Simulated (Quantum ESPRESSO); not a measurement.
# Input and output of a self-consistent single point for ScCu₂ (I4/mmm, 3 atoms in the cell) (Quantum ESPRESSO)

Level of theory: LDA (PZ), GBRV 1.5 ultrasoft (LDA) pseudopotentials (plane waves; Quantum ESPRESSO).

The input file:

```fortran
&CONTROL
  calculation = 'scf'
  prefix = 'sccu2'
  outdir = './tmp'
  pseudo_dir = './'
  verbosity = 'high'
  tprnfor = .true.
  tstress = .true.
/
&SYSTEM
  ibrav = 0
  nat = 3
  ntyp = 2
  ecutwfc = 50
  ecutrho = 400
  occupations = 'smearing'
  smearing = 'cold'
  degauss = 0.019992
/
&ELECTRONS
  conv_thr = 1e-10
  mixing_beta = 0.4
/
ATOMIC_SPECIES
Sc    44.9559  sc_lda_v1.uspp.F.UPF
Cu    63.5460  cu_lda_v1.2.uspp.F.UPF
CELL_PARAMETERS {angstrom}
  -1.6379300000     1.6379300000     4.1629150000
   1.6379300000    -1.6379300000     4.1629150000
   1.6379300000     1.6379300000    -4.1629150000
ATOMIC_POSITIONS {crystal}
Sc    0.0000000000    0.0000000000    0.0000000000
Cu    0.6738400000    0.6738400000    0.0000000000
Cu    0.3261600000    0.3261600000    0.0000000000
K_POINTS {automatic}
10 10 10  0 0 0
```

Log, with long lists cut:

```
     Message from routine setup:
     using ibrav=0 with symmetry is DISCOURAGED, use correct ibrav instead
     G-vector sticks info
     --------------------
     sticks:   dense  smooth     PW     G-vecs:    dense   smooth      PW
     Sum        2185    1101    399                40675    14399    3169

     bravais-lattice index     =            0
     lattice parameter (alat)  =       9.0026  a.u.
     unit-cell volume          =     301.4705 (a.u.)^3
     number of atoms/cell      =            3
     number of atomic types    =            2
     number of electrons       =        49.00
     number of Kohn-Sham states=           30
     kinetic-energy cutoff     =      50.0000  Ry
     charge density cutoff     =     400.0000  Ry
     scf convergence threshold =      1.0E-10
     mixing beta               =       0.4000
     number of iterations used =            8  plain     mixing
     Exchange-correlation= SLA  PZ   NOGX NOGC
                           (   1   1   0   0   0   0   0)

     crystal axes: (cart. coord. in units of alat)
               a(1) = (  -0.343816   0.343816   0.873832 )
               a(2) = (   0.343816  -0.343816   0.873832 )
               a(3) = (   0.343816   0.343816  -0.873832 )

     reciprocal axes: (cart. coord. in units 2 pi/alat)
               b(1) = (  0.000000  1.454268  0.572193 )
               b(2) = (  1.454268  0.000000  0.572193 )
               b(3) = (  1.454268  1.454268  0.000000 )

     ./sc_lda_v1.uspp.F.UPF
     Pseudo is Ultrasoft + core correction, Zval = 11.0
     Using radial grid of  849 points,  6 beta functions with:
     Q(r) pseudized with  6 coefficients,  rinner =    1.200   1.200   1.200
                                                       1.200   1.200

     ./cu_lda_v1.2.uspp.F.UPF
     Pseudo is Ultrasoft + core correction, Zval = 19.0
     Using radial grid of  867 points,  6 beta functions with:
     Q(r) pseudized with  8 coefficients,  rinner =    1.150   1.150   1.150
                                                       1.150   1.150

     atomic species   valence    mass     pseudopotential
     Sc               11.00    44.95590     Sc( 1.00)
     Cu               19.00    63.54600     Cu( 1.00)

     16 Sym. Ops., with inversion, found

   Cartesian axes

     site n.     atom                  positions (alat units)
         1        Sc     tau(   1) = (   0.0000000   0.0000000   0.0000000  )
         2        Cu     tau(   2) = (   0.0000000   0.0000000   1.1776454  )
         3        Cu     tau(   3) = (   0.0000000   0.0000000   0.5700178  )

   Crystallographic axes

     site n.     atom                  positions (cryst. coord.)
         1        Sc     tau(   1) = (  0.0000000  0.0000000  0.0000000  )
         2        Cu     tau(   2) = (  0.6738400  0.6738400  0.0000000  )
         3        Cu     tau(   3) = (  0.3261600  0.3261600  0.0000000  )

     number of k points=   102  Marzari-Vanderbilt smearing, width (Ry)=  0.0200
                       cart. coord. in units 2pi/alat
        k(    1) = (   0.0000000   0.0000000   0.0000000), wk =   0.0020000
        k(    2) = (   0.1454268   0.1454268   0.0000000), wk =   0.0080000
        k(    3) = (   0.2908536   0.2908536   0.0000000), wk =   0.0080000
   [... 99 lines left out ...]

     Dense  grid:    40675 G-vectors     FFT dimensions: (  60,  60,  60)

     Smooth grid:    14399 G-vectors     FFT dimensions: (  45,  45,  45)

     Initial potential from superposition of free atoms

     starting charge      46.9979, renormalised to      49.0000

     Self-consistent Calculation

     iteration #  1     ecut=    50.00 Ry     beta= 0.40
     Davidson diagonalization with overlap

---- Real-time Memory Report at c_bands before calling an iterative solver
           178 MiB given to the printing process from OS
           123 MiB allocation reported by mallinfo(arena+hblkhd)
------------------
     ethr =  1.00E-02,  avg # of iterations =  3.2

     total energy              =    -898.40887518 Ry
     estimated scf accuracy    <       6.96221665 Ry

     iteration #  2     ecut=    50.00 Ry     beta= 0.40
     Davidson diagonalization with overlap

---- Real-time Memory Report at c_bands before calling an iterative solver
           272 MiB given to the printing process from OS
           138 MiB allocation reported by mallinfo(arena+hblkhd)
------------------
     ethr =  1.00E-02,  avg # of iterations =  3.2

     total energy              =    -900.98620514 Ry
     estimated scf accuracy    <       7.29461713 Ry

     iteration #  3     ecut=    50.00 Ry     beta= 0.40
     Davidson diagonalization with overlap

---- Real-time Memory Report at c_bands before calling an iterative solver
           273 MiB given to the printing process from OS
           138 MiB allocation reported by mallinfo(arena+hblkhd)
------------------
     ethr =  1.00E-02,  avg # of iterations =  2.0

     total energy              =    -901.14612611 Ry
     estimated scf accuracy    <       0.90991842 Ry

   [... 18 blocks of this kind left out ...]

     iteration # 22     ecut=    50.00 Ry     beta= 0.40
     Davidson diagonalization with overlap

---- Real-time Memory Report at c_bands before calling an iterative solver
           276 MiB given to the printing process from OS
           141 MiB allocation reported by mallinfo(arena+hblkhd)
------------------
     ethr =  1.82E-12,  avg # of iterations =  1.0

     total energy              =    -901.46243553 Ry
     estimated scf accuracy    <          1.2E-09 Ry

     iteration # 23     ecut=    50.00 Ry     beta= 0.40
     Davidson diagonalization with overlap

---- Real-time Memory Report at c_bands before calling an iterative solver
           276 MiB given to the printing process from OS
           141 MiB allocation reported by mallinfo(arena+hblkhd)
------------------
     ethr =  1.82E-12,  avg # of iterations =  2.1

     End of self-consistent calculation

          k = 0.0000 0.0000 0.0000 (  1765 PWs)   bands (ev):

   -98.6239 -98.6176 -56.4736 -56.4547 -56.4510 -56.4510 -56.4257 -56.4257
   -35.3881 -14.3361 -14.2102 -14.2102   5.5976   9.5153   9.8044   9.9816
    10.0135  10.3373  10.3639  10.3639  10.4950  10.4950  11.0579  12.5256
    14.1689  15.1484  15.1484  15.8516  16.7890  20.2483

     occupation numbers
     1.0000   1.0000   1.0000   1.0000   1.0000   1.0000   1.0000   1.0000
     1.0000   1.0000   1.0000   1.0000   1.0000   1.0000   1.0000   1.0000
     1.0000   1.0000   1.0000   1.0000   1.0000   1.0000   1.0000   1.0004
     0.0000   0.0000   0.0000   0.0000   0.0000   0.0000

          k = 0.1454 0.1454 0.0000 (  1780 PWs)   bands (ev):

   -98.6236 -98.6179 -56.4736 -56.4581 -56.4515 -56.4456 -56.4281 -56.4256
   -35.3840 -14.3314 -14.2318 -14.2292   5.9081   9.5433   9.8178   9.8847
    10.0490  10.1909  10.3267  10.3675  10.5086  10.6594  11.0216  12.7040
    14.2854  14.6545  14.8966  16.5184  16.7169  20.1796

     occupation numbers
     1.0000   1.0000   1.0000   1.0000   1.0000   1.0000   1.0000   1.0000
     1.0000   1.0000   1.0000   1.0000   1.0000   1.0000   1.0000   1.0000
     1.0000   1.0000   1.0000   1.0000   1.0000   1.0000   1.0000   1.0073
     0.0000   0.0000   0.0000   0.0000   0.0000   0.0000

   [... 100 blocks of this kind left out ...]

     the Fermi energy is    13.4122 ev

!    total energy              =    -901.46243553 Ry
     estimated scf accuracy    <          3.2E-11 Ry
     smearing contrib. (-TS)   =       0.00020946 Ry
     internal energy E=F+TS    =    -901.46264499 Ry

     The total energy is F=E-TS. E is the sum of the following terms:
     one-electron contribution =    -651.89588335 Ry
     hartree contribution      =     348.21578129 Ry
     xc contribution           =     -89.57890004 Ry
     ewald contribution        =    -508.20364289 Ry

     convergence has been achieved in  23 iterations

     Forces acting on atoms (cartesian axes, Ry/au):

     atom    1 type  1   force =     0.00000000    0.00000000    0.00000000
     atom    2 type  2   force =     0.00000000    0.00000000    0.00128749
     atom    3 type  2   force =     0.00000000    0.00000000   -0.00128749

     Total force =     0.001821     Total SCF correction =     0.000003

          total   stress  (Ry/bohr**3)                   (kbar)     P=      -78.75
  -0.00050382   0.00000000  -0.00000000          -74.11        0.00       -0.00
   0.00000000  -0.00050382  -0.00000000            0.00      -74.11       -0.00
   0.00000000   0.00000000  -0.00059834            0.00        0.00      -88.02

   JOB DONE.
```

The run converged in 23 iterations.

The starting cell comes from a database of computed structures (which also holds hypothetical and non-ambient phases and stackings), without a prior relaxation at this level. Spin polarisation is off. With a pressure of about -8 GPa the cell is away from its equilibrium volume at this level.

Cost on one core of a shared machine: roughly 4 min.
